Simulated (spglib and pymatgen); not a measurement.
The cell below is in an arbitrary setting: basis, origin, orientation and order of atoms are not standard.

```xyz
34
Lattice="-2.7990 9.1224 -5.7418 7.3146 11.8481 -6.3417 -2.5232 -14.2734 0.1527" Properties=species:S:1:pos:R:3 pbc="T T T"
Cl     1.0399    12.2863    -7.7992
Cl    -2.8055    -4.5590    -5.5674
Cl    -0.8677    -3.9141    -0.2084
Cl     2.8174     8.9112    -6.5307
Cl     3.8134    14.0987    -9.5744
Cl     4.3019     2.9226    -6.1721
Cl     4.2641     5.9488    -8.6379
Cl     0.7000    -0.0037    -5.5576
Cl    -0.9137     3.1169    -5.0941
Cl    -1.4267    -9.0598    -2.7437
Cl     0.4667    -1.3752    -2.2576
Cl     0.7138     3.0148    -8.0111
Cl     2.5521    -3.1370    -4.1465
Cl     3.6788     6.0853    -4.8071
Cl    -0.1063     2.0719    -1.8151
Cl     4.6713    11.3216    -7.7714
Cl     2.3733     9.0478   -10.0348
Cl     0.2925     6.2547    -6.1638
Gd    -3.5455    -1.5476    -5.8762
Gd    -1.4285     0.4035    -3.8040
Gd    -2.3294    -3.0434    -2.6354
Gd    -1.1382    -6.7977    -0.3098
Gd    -1.5872     4.7124    -7.6850
Gd    -0.9040    -6.3648    -4.0131
Gd    -0.0859    -2.7762    -5.2334
Gd    -1.1939     0.9627    -7.6242
N     -1.8985    -1.7391    -4.3567
N      0.2455    -6.4372    -2.0662
Na     4.5320    -2.4057    -6.0558
Na     0.4317     8.3247    -8.1160
Na     1.7762     3.9702    -5.3825
Na     3.2051     1.9462    -8.8022
O     -2.5917     0.5474    -5.8097
O     -0.4669    -4.1424    -3.4967
```

### Question
Determine the space group and list the independent atoms.

### Answer
Monoclinic, point group 2, Pearson symbol mP34; the primitive cell holds 34 atoms. Sites, in one of the equivalent choices of origin:

Space group P2₁ (No. 4); a = 8.194 Å, b = 11.137 Å, c = 9.279 Å, α = γ = 90.00°, β = 106.49°

```
atom  site  symmetry       x       y       z
----  ----  --------  ------  ------  ------
Na      2a         1  0.2214  0.0104  0.4281
Na      2a         1  0.2228  0.4876  0.4285
Gd      2a         1  0.7062  0.0493  0.0447
Gd      2a         1  0.7130  0.4600  0.0464
Gd      2a         1  0.3902  0.2475  0.7834
Gd      2a         1  0.4037  0.2473  0.1689
N       2a         1  0.5607  0.6259  0.0153
Cl      2a         1  0.1097  0.4129  0.6971
Cl      2a         1  0.1054  0.0858  0.6925
Cl      2a         1  0.7584  0.2505  0.2512
Cl      2a         1  0.1198  0.4035  0.1172
Cl      2a         1  0.1161  0.0964  0.1202
Cl      2a         1  0.2598  0.7506  0.1426
Cl      2a         1  0.3500  0.2481  0.4661
Cl      2a         1  0.5050  0.4950  0.3047
Cl      2a         1  0.5045  0.0021  0.3053
O       2a         1  0.5588  0.8770  0.0152
```

The structure is the DFT-relaxed one (GGA, GGA+U or r2SCAN) of Materials Project entry mp-1173724. By spglib and pymatgen, symprec 0.01 Å.
